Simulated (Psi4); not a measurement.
AlF, charge +1, doublet, geometry from GFN2-xTB (such geometries of metal compounds can be far from the true shape) (a state made from the parent by changing its charge; the spin is typed, not shown lowest); CISD/def2-SV(P) (Psi4 1.11).

Input for Psi4:
```
memory 2 GB

molecule mol {
1 2
Al   -0.000000   -0.000000   -0.660215
F     0.000000    0.000000    0.953644
}

set {
  basis def2-sv(p)
  reference uhf
}

energy('cisd')
print_variables()
```

Write the output that Psi4 gives for this input, abridged.


```
Traceback (most recent call last):
  File "psi4", line 375, in <module>
  File "<string>", line 23, in <module>
  File "site-packages/psi4/driver/driver.py", line 461, in energy
  File "site-packages/psi4/driver/task_planner.py", line 255, in task_planner
  File "site-packages/psi4/driver/driver_util.py", line 222, in negotiate_derivative_type
  File "site-packages/psi4/driver/driver_util.py", line 355, in highest_analytic_derivative_available

psi4.driver.p4util.exceptions.MissingMethodError: Method=cisd is not available for any derivative level under conditions CI_TYPE=CONV, REFERENCE=UHF, FREEZE_CORE=FALSE, QC_MODULE=(auto). See https://psicode.org/psi4manual/master/introduction.html#ss-cisd. Or did you mean? ccd ccsd cisdt cisdtq qcisd lccsd ci2 ci3 ci4 ci5 ci6 ci7 ci8 ci9 ci10 ci11 ci12 ci13 ci14 ci15 ci16 ci17 ci18 ci19 ci20 ci21 ci22 ci23 ci24 ci25 ci26 ci27 ci28 ci29 ci30 ci31 ci32 ci33 ci34 ci35 ci36 ci37 ci38 ci39 ci40 ci41 ci42 ci43 ci44 ci45 ci46 ci47 ci48 ci49 ci50 ci51 ci52 ci53 ci54 ci55 ci56 ci57 ci58 ci59 ci60 ci61 ci62 ci63 ci64 ci65 ci66 ci67 ci68 ci69 ci70 ci71 ci72 ci73 ci74 ci75 ci76 ci77 ci78 ci79 ci80 ci81 ci82 ci83 ci84 ci85 ci86 ci87 ci88 ci89 ci90 ci91 ci92 ci93 ci94 ci95 ci96 ci97 ci98

Printing out the relevant lines from the Psithon --> Python processed input file:
    F     0.000000    0.000000    0.953644
    ""","mol")
    core.IO.set_default_namespace("mol")
    core.set_global_option("BASIS", "def2-sv(p)")
    core.set_global_option("REFERENCE", "uhf")
--> energy('cisd')
    print_variables()

!----------------------------------------------------------------------------------!
!                                                                                  !
!  Method=cisd is not available for any derivative level under conditions          !
!     CI_TYPE=CONV, REFERENCE=UHF, FREEZE_CORE=FALSE, QC_MODULE=(auto). See        !
!     https://psicode.org/psi4manual/master/introduction.html#ss-cisd. Or did you  !
!     mean? ccd ccsd cisdt cisdtq qcisd lccsd ci2 ci3 ci4 ci5 ci6 ci7 ci8 ci9 ci10 !
!     ci11 ci12 ci13 ci14 ci15 ci16 ci17 ci18 ci19 ci20 ci21 ci22 ci23 ci24 ci25   !
!     ci26 ci27 ci28 ci29 ci30 ci31 ci32 ci33 ci34 ci35 ci36 ci37 ci38 ci39 ci40   !
!     ci41 ci42 ci43 ci44 ci45 ci46 ci47 ci48 ci49 ci50 ci51 ci52 ci53 ci54 ci55   !
!     ci56 ci57 ci58 ci59 ci60 ci61 ci62 ci63 ci64 ci65 ci66 ci67 ci68 ci69 ci70   !
!     ci71 ci72 ci73 ci74 ci75 ci76 ci77 ci78 ci79 ci80 ci81 ci82 ci83 ci84 ci85   !
!     ci86 ci87 ci88 ci89 ci90 ci91 ci92 ci93 ci94 ci95 ci96 ci97 ci98             !
!                                                                                  !
!----------------------------------------------------------------------------------!
```

The program refused the input.
